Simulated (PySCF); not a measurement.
Gas-phase reaction: Al(OH)3 + 2 Al + 6 F = 3 AlF2OH

Computed with PySCF and rigid-rotor harmonic-oscillator thermochemistry at 1 bar. † marks an energy on the PBE0/def2-TZVP geometry and frequencies; other levels use their own. Open shells (unrestricted): Al (multiplicity 2), F (multiplicity 2); the rest are closed-shell singlets. Spin-orbit splitting is ignored; it lowers the true energy and changes the entropy of Al, F. B3LYP is the form with VWN-RPA correlation. Al(OH)3, AlF2OH: computed as isolated molecules; such fragments, hydroxides, amides, oligomers or adducts are transient or little studied in the gas.

PBE/def2-TZVP† gives ΔH°(298 K) = -3546 kJ.

Q: What do PBE/def2-SVP, B3LYP/def2-TZVP†, M06-2X/def2-TZVP† give?

A: PBE/def2-SVP: -3533 kJ; B3LYP/def2-TZVP†: -3458 kJ; M06-2X/def2-TZVP†: -3533 kJ. For scale, ΔH°(298 K) is -3546 kJ at this level, -3516 kJ at ωB97M-V/def2-TZVP†, and runs from -4007 to -2602 kJ over the 20 levels computed.
